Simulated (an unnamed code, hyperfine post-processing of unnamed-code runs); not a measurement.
# Li2VP2O8: working out a paramagnetic 31P shift

A spin-polarised calculation (DFT, PBEsol+U, plane-wave PAW, default files (PAW set soft_2), collinear spin, scalar-relativistic; the unnamed code) with all V moments parallel (S = 0.5 each) puts a spin density ρ↑ − ρ↓ of 0.1692 e/Å³, counted along the moments, at one P nucleus (3 V through links of 134° (2) and 161° (1)). Take g = 2, spin-only moments and Θ = 0 K (a pure Curie law); γ/2π of 31P is 17.2515 MHz/T.

**Task.** Find the contact field, the hyperfine constant and the contact shift at 330 K and 250 K, supposing that the crystal is a paramagnet with these local moments at both.

1. A spin density ρ_s carries a moment density μB ρ_s, and the contact field is B_c = (2μ₀/3) μB ρ_s. For 1 e/Å³ that is 7.769 T, so B_c = 1.315 T.

2. With H = A S·I summed over the ions, A = γB_c/(2πS) = 17.2515 × 1.315 / 0.5 = 45.4 MHz.

3. In a field B0 the paramagnet reaches only a fraction of saturation, M/M_sat = g μB (S + 1) B0 / [3 k_B (T − Θ)]. At 330 K this is 2.0355e-03 per tesla, or 2.38 % at 11.7 T.

4. The shift is that fraction of B_c over B0, so B0 drops out: δ = 1.315 × 2.0355e-03 × 10⁶ = 2680 ppm at 330 K.

5. At 250 K it scales by (330 − Θ)/(250 − Θ) = 1.320, to 3530 ppm.

6. The sign says that the spin at the nucleus is parallel to the V moments, as where half-filled orbitals delocalise onto the site. Over this level and the 2 others of the session's ladder with the same moment and an open gap (any hybrids aside), the field runs from 1.22 to 1.44 T. Orbital and pseudocontact parts are not included.

Measured cost of this study's runs, whether or not they are used above (unnamed code, Li2VP2O8, 26 atoms, cutoff 420 eV), all on 4 threads of Intel Xeon 6975P-C (Granite Rapids), shared host:

| run | level | k-mesh | runs | wall time |
| --- | --- | --- | --- | --- |
| relaxation of atoms and fields at the nuclei | PBEsol+U, spin-polarised | 4×2×3 | 1 | 2.7 min |
| SCF and fields at the nuclei | PBEsol+U, spin-polarised | 4×3×3 | 3 | 40 to 66 s each |
| SCF and fields at the nuclei | LDA+U, spin-polarised | 4×3×3 | 1 | 42 s |
| SCF and fields at the nuclei (altered settings) | PBEsol+U, spin-polarised | 4×3×3 | 1 | 35 s |

[Hosts, paths, dates, database ids (printed as entryN), source tags and the programs' standing remarks are cut or masked in the printed files.]
